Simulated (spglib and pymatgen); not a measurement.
Space group R3m, hexagonal axes (No. 160); a = b = 3.9075 Å, c = 19.1510 Å, α = β = 90.00°, γ = 120.00°

| atom | site | symmetry | x | y | z |
|---|---|---|---|---|---|
| Zn | 3a | 3m | 0.0000 | 0.0000 | 0.9963 |
| Zn | 3a | 3m | 0.0000 | 0.0000 | 0.5036 |
| Se | 3a | 3m | 0.0000 | 0.0000 | 0.3755 |
| S | 3a | 3m | 0.0000 | 0.0000 | 0.8747 |

Question: Compute the powder pattern for Cu Kα radiation (λ = 1.54184 Å).

Answer: Simulated powder pattern, Cu Kα, λ = 1.54184 Å (kinematic, ideal powder, no thermal factors, no anomalous dispersion; the 30 strongest lines at most, above 1 %, up to 2θ = 90°):

| 2θ (°) | d (Å) | I/Imax (%) | hkl |
|---|---|---|---|
| 13.87 | 6.384 | 7.2 | (0003) |
| 26.75 | 3.332 | 6.2 | (1 0 -1 1) |
| 27.95 | 3.192 | 33 | (0006) |
| 27.96 | 3.191 | 100 | (0 1 -1 2) |
| 32.40 | 2.763 | 1.8 | (1 0 -1 4) |
| 35.39 | 2.536 | 5.6 | (0 1 -1 5) |
| 42.49 | 2.128 | 4.2 | (1 0 -1 7) |
| 46.47 | 1.954 | 46 | (0 1 -1 8) |
| 46.48 | 1.954 | 47 | (1 1 -2 0) |
| 48.74 | 1.868 | 2.2 | (1 1 -2 3) |
| 55.10 | 1.667 | 14 | (1 0 -1 10) |
| 55.11 | 1.666 | 27 | (1 1 -2 6) |
| 55.12 | 1.666 | 14 | (2 0 -2 2) |
| 59.75 | 1.548 | 1.3 | (2 0 -2 5) |
| 64.78 | 1.439 | 1.9 | (0 2 -2 7)+(1 1 -2 9) |
| 67.83 | 1.382 | 14 | (2 0 -2 8) |
| 69.61 | 1.351 | 1.4 | (1 0 -1 13) |
| 74.87 | 1.268 | 4.9 | (0 1 -1 14) |
| 74.89 | 1.268 | 5.3 | (0 2 -2 10) |
| 74.90 | 1.268 | 11 | (1 2 -3 2) |
| 78.91 | 1.213 | 1.1 | (1 2 -3 5) |
| 83.42 | 1.159 | 1.2 | (2 1 -3 7) |
| 86.19 | 1.128 | 6.9 | (1 0 -1 16) |
| 86.22 | 1.128 | 15 | (1 2 -3 8) |
| 86.23 | 1.128 | 7.4 | (3 0 -3 0) |

The structure is the DFT-relaxed one (GGA, GGA+U or r2SCAN) of Materials Project entry mp-1215446. (spglib and pymatgen; tolerance 0.01 Å.)
